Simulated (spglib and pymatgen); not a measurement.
This cell was written in a non-standard basis with a shifted origin.

```cif
data_N8Nd16Te12
_chemical_formula_sum 'N8 Nd16 Te12'
_space_group_name_H-M_alt 'P 1'
_space_group_IT_number 1
_cell_length_a 11.79580
_cell_length_b 16.41329
_cell_length_c 7.41384
_cell_angle_alpha 90.000
_cell_angle_beta 90.000
_cell_angle_gamma 44.055
loop_
_space_group_symop_operation_xyz
  'x, y, z'
loop_
_atom_site_label
_atom_site_type_symbol
_atom_site_fract_x
_atom_site_fract_y
_atom_site_fract_z
_atom_site_occupancy
N1 N 0.42061 0.34730 0.07805 1
N2 N 0.72799 0.78402 0.57805 1
N3 N 0.98389 0.28402 0.97343 1
N4 N 0.72799 0.28402 0.97343 1
N5 N 0.98389 0.78402 0.57805 1
N6 N 0.42061 0.84730 0.47343 1
N7 N 0.16471 0.84730 0.47343 1
N8 N 0.16471 0.34730 0.07805 1
Nd1 Nd 0.35629 0.28367 0.29432 1
Nd2 Nd 0.23227 0.70621 0.67184 1
Nd3 Nd 0.16680 0.47316 0.93383 1
Nd4 Nd 0.91633 0.42511 0.17184 1
Nd5 Nd 0.63523 0.70621 0.67184 1
Nd6 Nd 0.51337 0.42511 0.17184 1
Nd7 Nd 0.51337 0.92511 0.37964 1
Nd8 Nd 0.91633 0.92511 0.37964 1
Nd9 Nd 0.16680 0.97316 0.61765 1
Nd10 Nd 0.35629 0.78367 0.25716 1
Nd11 Nd 0.79231 0.34765 0.75716 1
Nd12 Nd 0.79231 0.84765 0.79432 1
Nd13 Nd 0.98180 0.65816 0.43383 1
Nd14 Nd 0.23227 0.20621 0.87964 1
Nd15 Nd 0.63523 0.20621 0.87964 1
Nd16 Nd 0.98180 0.15816 0.11765 1
Te1 Te 0.35753 0.95243 0.96170 1
Te2 Te 0.01753 0.45243 0.58978 1
Te3 Te 0.60060 0.03936 0.11012 1
Te4 Te 0.54800 0.09196 0.61012 1
Te5 Te 0.01753 0.95243 0.96170 1
Te6 Te 0.60060 0.53936 0.44136 1
Te7 Te 0.79107 0.67889 0.08978 1
Te8 Te 0.13107 0.17889 0.46170 1
Te9 Te 0.13107 0.67889 0.08978 1
Te10 Te 0.35753 0.45243 0.58978 1
Te11 Te 0.54800 0.59196 0.94136 1
Te12 Te 0.79107 0.17889 0.46170 1
```

Task: What is the symmetry of this crystal? Give space group, standard cell and sites.

Result: Orthorhombic, point group mmm, Pearson symbol oP36; the primitive cell holds 36 atoms. Sites, in one of the equivalent choices of origin:

Space group Pnma (No. 62); a = 7.4138 Å, b = 11.7958 Å, c = 11.4129 Å, α = 90.00°, β = 90.00°, γ = 90.00°

```tsv
atom	site	symmetry	x	y	z
Nd	8d	1	0.1461	0.0485	0.3906
Nd	4c	.m.	0.0919	0.2500	0.6575
Nd	4c	.m.	0.2314	0.2500	0.0320
Te	8d	1	0.0640	0.5800	0.1368
Te	4c	.m.	0.4156	0.2500	0.2763
N	8d	1	0.0523	0.6220	0.4684
```

Structure: Materials Project mp-570646, relaxed with DFT. Analysis: spglib and pymatgen, 0.01 Å.
